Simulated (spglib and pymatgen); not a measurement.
# Er$_{5}$Bi$_{3}$ structure problem

Space group Pnma (No. 62); a = 11.8947 Å, b = 9.3533 Å, c = 8.2001 Å, α = β = γ = 90.00°

```tsv
atom	site	symmetry	x	y	z
Er	8d	1	0.4353	0.0638	0.1891
Er	4c	.m.	0.2269	0.7500	0.3284
Er	4c	.m.	0.0054	0.7500	0.0199
Er	4c	.m.	0.2090	0.2500	0.3397
Bi	4c	.m.	0.0279	0.2500	0.6015
Bi	8d	1	0.1753	0.0080	0.0619
```

Primitive lattice vectors (Å):
```
11.8947   0.0000   0.0000
 0.0000   9.3533   0.0000
 0.0000   0.0000   8.2001
```

Question: Compute the reciprocal basis b1, b2, b3 (a_i·b_j = 2π δ_ij).

Answer: rows in 1/Å:
```
0.5282  0.0000  0.0000
0.0000  0.6718  0.0000
0.0000  0.0000  0.7662
```

Zone volume 0.2719 Å⁻³.

Question: Reduce the Γ-centred 2×3×3 Monkhorst–Pack mesh by symmetry and time reversal: how many points are left?

Answer: 8 of 18.

Structure: Materials Project mp-1201625, relaxed with DFT. By spglib and pymatgen, symprec 0.01 Å.
